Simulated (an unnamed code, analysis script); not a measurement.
# EuS: bilinear and biquadratic exchange by hand

Does a Heisenberg term describe EuS? Work out the constants by hand from 90° and 180°, and test them at other angles.

Calculated with the unnamed code; PBE with U = 6 eV on Eu f (ortho-atomic projectors), PAW set soft_1.

The database entry behind the starting cell differs from later determinations by our own check (0.1 to 0.3 % short, probably kX units), so it need not match the best structure at ambient conditions.

## Step 1: Set-up

It takes space group Fm-3m (No. 225, cubic). The conventional cell has a = 5.957 Å, b = 5.957 Å, c = 5.957 Å, α = 90.00°, β = 90.00°, γ = 90.00°. Nearest to Eu lie 6 S at 2.98 Å. S has 6 Eu at 2.98 Å nearest. Farther neighbours and most contacts between anions are not listed.

The cell of this run holds 4 atoms, 2 of them with a starting moment; values «a cell» refer to the cell of the run in question.

## Step 2: One of the runs

File input.yaml:

```yaml
crystal:
  lattice:
    - [0.0, 2.9785, 2.9785]
    - [5.957, 0.0, 5.957]
    - [5.957, 2.9785, 2.9785]
  atoms:
    - { symbol: Eu, position: [0.0, 0.0, 0.0], spin: 6.86, spin_axis: [0.0, 0.0, 1.0] }
    - { symbol: Eu, position: [0.0, 0.5, 0.0], spin: 6.86, spin_axis: [0.0, 0.0, -1.0] }
    - { symbol: S, position: [0.5, 0.0, 0.5] }
    - { symbol: S, position: [0.5, 0.5, 0.5] }
kpoints:
  mp_grid: { grid: [5, 5, 5] }
hamiltonian:
  xc: pbe
  hubbard:
    projectors: ortho-atomic
    sites: [{ species: Eu, l: f, u_eff: 6.0 }]
  pseudopotentials: { kind: paw, paw: { folder: soft_1 } }
scf:
  occupations: { method: fermi_dirac, width: 0.05 }
  max_iter: 120
  convergence: { dr2_threshold: 1.0e-08 }
basis:
  ecutwfc: 420.0
magnetization:
  noncollinear: true
magnetic_configurations:
  lock: { kind: ray, floor_fraction: 0.5 }
  seed: rotate
  angular_fan:
    site: 1
    rotation_axis: [0, 1, 0]
    angles_deg: [0, 30, 60, 90, 135, 180]
  four_state: { pairs: [[0, 1]], components: [xx], spectator_axis: [0, 0, 1] }
checkpoint:
  read: start
```

The run is started by

```bash
dft run input.yaml --threads 4 --pin off --max-ram 8192MiB --backend cpu --events-out ev --progress --plain --runs-dir out
```

Numbers of over 12 decimals in the logs are rounded to 6 here.

Output:

```text
[...]
fan1.60                  converged     -19345.9860164                    -3.659     4.52e-4       9.05e-4      0    0     2
  fan1.90                  converged     -19345.9896624                    -7.305     5.15e-4       1.03e-3      0    0     2
  fan1.180                 converged     -19345.9969136                   -14.557    8.41e-16      1.68e-15      0    0     8
  no lower state was looked for behind 5 of the runs: none is made under a magnetisation constraint held to the close
[key lines of the parts left out:]
SCF converged after 15 iterations (10 of them on 56 bands)
Magnetization: |M| = 0.0000 μB,  M = (-0.0000, -0.0000, +0.0000) μB
Free energy (F): -19345.982356 eV
Fermi energy:    9.297235 eV
```

Wall time 7.7 min (4 threads of Arm Neoverse V2, shared host); peak memory 1.3 GiB; 30 min of CPU time.

## Step 3: The energies

The batch turns atom 1 of the input (counted from 0, Eu) about y, from the antiferromagnetic reference. Energies are those of the cell, corrected to the locked directions.

| angle θ (°) | E (meV) | turned moment (μB) |
| --- | --- | --- |
| 0 | 0.00 | 6.864 |
| 30 | -0.98 | 6.864 |
| 60 | -3.66 | 6.865 |
| 90 | -7.30 | 6.867 |
| 135 | ? | 6.869 |
| 180 | -14.56 | 6.870 |

Wanted: E at 135°.

## Step 4: Two constants

A bilinear term goes as cos θ and a biquadratic one as cos²θ, so E(θ) = A (1 − cos θ) + B sin²θ. At 180° the sine vanishes: A = E(180°)/2 = -14.56/2 = -7.280 meV. At 90°, E = A + B, so B = -7.30 − (-7.280) = -0.020 meV.

| θ (°) | from A and B (meV) | computed (meV) |
| --- | --- | --- |
| 30 | -0.98 | -0.98 |
| 60 | -3.65 | -3.66 |

At 135°: -7.280 × 1.7071 + (-0.020) × 0.5000 = -12.44 meV.

## Step 5: Summary of results

```yaml
a: -7.28 meV
b: -0.0200 meV
predicted_at_135: -12.4 meV
computed_at_135: -12.4 meV
```

**Reading.** The two constants predict -12.44 meV, and the batch gave -12.44 meV. |B| is 0.27 % of |A|, so a Heisenberg term carries nearly all. A < 0: the reversed state lies lower than the reference. With two magnetic atoms a cell and E = −Σ J e·e over ordered pairs, A = 2 s J_sum with s = -1 for the reference, so the couplings of one atom to all images of the other sum to 3.64 meV. Couplings of the turned atom to its own images don't enter, and spin–orbit coupling is switched off. The collinear run carried on was not the lowest order.

[Logs and program files are shortened in this print: banners, set-up blocks, solver, clock and traceback lines can be left out without a mark of their own.]

[Logs are printed without paths, hosts, clocks, repeated set-up lines and the standing remarks that a program may print on its own settings, such as how far it seeks lower states.]

[Hosts, paths, dates, database ids (printed as entryN), source tags and the programs' standing remarks are cut or masked in the printed files.]
